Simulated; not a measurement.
Reaction: C3H8S (propane-2-thiol, SMILES CC(C)S) → C3H7 (SMILES C[CH]C, doublet) + HS (SMILES [SH], doublet) (the C-S bond breaks)
Each species at its own B3LYP-D3(BJ)/def2-TZVP minimum, one conformer.

Total energies in hartree. Open shells are spin-unrestricted; no spin-orbit coupling. Correlated methods leave the cores frozen. No relativity.

| species | HF/cc-pV(T+d)Z | CCSD(T)/cc-pV(T+d)Z | HF/cc-pV(Q+d)Z | CCSD(T)/cc-pV(Q+d)Z | CCSD(T)/cc-pV(D+d)Z | CCSDT(Q)/cc-pV(D+d)Z |
|---|---|---|---|---|---|---|
| 1: C3H8S (propane-2-thiol, SMILES CC(C)S) | -515.85554 | -516.65531 | -515.86678 | -516.70953 | -516.46283 | -516.46502 |
| 2: C3H7 (SMILES C[CH]C, doublet) | -117.67919 | -118.24596 | -117.68682 | -118.28099 | -118.11766 | -118.11923 |
| 3: HS (SMILES [SH], doublet) | -398.10608 | -398.28901 | -398.10985 | -398.30558 | -398.22993 | -398.23055 |

### Question
Work out the bond dissociation energy (electronic) in kJ/mol: take Hartree-Fock from cc-pV(Q+d)Z, extrapolate the CCSD(T) correlation energy as X^-3 (X = 3, 4), and add CCSDT(Q) - CCSD(T) in cc-pV(D+d)Z. 1 hartree = 2625.5 kJ/mol.

### Answer

Species 1: correlation (64·(-0.84275) - 27·(-0.79977))/37 = -0.87411; step -0.00219; E1 = -515.86678 + (-0.87411) + (-0.00219) = -516.74308
Species 2: correlation (64·(-0.59417) - 27·(-0.56677))/37 = -0.61416; step -0.00157; E2 = -117.68682 + (-0.61416) + (-0.00157) = -118.30255
Species 3: correlation (64·(-0.19573) - 27·(-0.18293))/37 = -0.20507; step -0.00062; E3 = -398.10985 + (-0.20507) + (-0.00062) = -398.31554
-1·E1 +1·E2 +1·E3 = 0.12499 hartree = 328.2 kJ/mol.
